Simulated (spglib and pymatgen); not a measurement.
# ZrGeOs in P-62m

Space group P-62m (No. 189); a = b = 6.737 Å, c = 3.808 Å, α = β = 90.00°, γ = 120.00°

```csv
atom,site,symmetry,x,y,z
Zr,3g,m2m,0.4172,0.4172,0.5000
Ge,2c,-6..,0.3333,0.6667,0.0000
Ge,1b,-62m,0.0000,0.0000,0.5000
Os,3f,m2m,0.0000,0.2449,0.0000
```

Question: Describe the stacking of atomic layers parallel to (101) and the surface mesh of an ideal cut.

Answer: Surface mesh 6.737 Å × 7.739 Å, angle 115.8°, area 46.94 Å². The stacking repeats (up to a lateral shift) every 3.189 Å. Layers (atoms within 0.1 Å grouped), per mesh:

| layer | height (Å) | atoms | gap to next (Å) |
|---|---|---|---|
| 1 | 0.00 | Ge Zr | 0.53 |
| 2 | 0.53 | Ge | 0.28 |
| 3 | 0.81 | Os | 0.52 |
| 4 | 1.33 | Zr | 0.26 |
| 5 | 1.59 | Os | 0.26 |
| 6 | 1.86 | Zr | 0.52 |
| 7 | 2.38 | Os | 0.28 |
| 8 | 2.66 | Ge | 0.53 |

Coordinates from mp-1091395 of the Materials Project (computed, not measured). By spglib and pymatgen, symprec 0.01 Å.
